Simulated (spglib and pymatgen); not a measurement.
```cif
data_Pb4Sc8Se16
_chemical_formula_sum 'Sc8 Pb4 Se16'
_space_group_name_H-M_alt 'Pnma'
_space_group_IT_number 62
_space_group_name_Hall '-P 2ac 2n'
_cell_length_a 12.35381
_cell_length_b 3.94300
_cell_length_c 14.40349
_cell_angle_alpha 90.000
_cell_angle_beta 90.000
_cell_angle_gamma 90.000
loop_
_space_group_symop_operation_xyz
  'x, y, z'
  '-x, -y, -z'
  '-x+1/2, -y, z+1/2'
  'x+1/2, y, -z+1/2'
  'x+1/2, -y+1/2, -z+1/2'
  '-x+1/2, y+1/2, z+1/2'
  '-x, y+1/2, -z'
  'x, -y+1/2, z'
loop_
_atom_site_label
_atom_site_type_symbol
_atom_site_symmetry_multiplicity
_atom_site_Wyckoff_symbol
_atom_site_fract_x
_atom_site_fract_y
_atom_site_fract_z
_atom_site_occupancy
Sc1 Sc 4 c 0.44730 0.25000 0.38869 1
Sc2 Sc 4 c 0.08294 0.75000 0.40611 1
Pb1 Pb 4 c 0.25987 0.25000 0.17664 1
Se1 Se 4 c 0.20197 0.25000 0.84348 1
Se2 Se 4 c 0.12329 0.25000 0.53128 1
Se3 Se 4 c 0.03371 0.25000 0.28490 1
Se4 Se 4 c 0.09158 0.75000 0.07216 1
```

Task: List the strongest reflections for Cu Kα radiation (λ = 1.54184 Å).

Result: Simulated powder pattern, Cu Kα, λ = 1.54184 Å (kinematic, ideal powder, no thermal factors, no anomalous dispersion; the 30 strongest lines at most, above 1 %, up to 2θ = 90°):

```tsv
2θ (°)	I/Imax (%)	hkl
12.29	11	(002)
14.24	29	(102)
14.34	13	(200)
18.93	21	(202)
23.39	20	(011)
24.91	13	(302)
29.31	32	(013)
29.58	18	(401)
30.21	100	(113)
31.52	38	(402)
31.90	9.7	(105)
32.04	52	(311)
33.05	28	(304)
34.50	7.9	(114)
36.69	29	(313)
36.80	8.8	(214)
37.51	39	(411)
38.19	8.4	(106)
39.42	9.8	(115)
40.31	26	(206)
44.75	13	(315)
44.99	8.4	(414)
46.04	29	(020)
53.46	9.3	(702)
56.86	14	(422)
57.83	12	(324)
58.79	8.2	(417)
60.00	7.8	(615)
60.64	10	(713)
62.82	14	(226)
```

Structure: Materials Project mp-542826, relaxed with DFT. (spglib and pymatgen; tolerance 0.01 Å.)
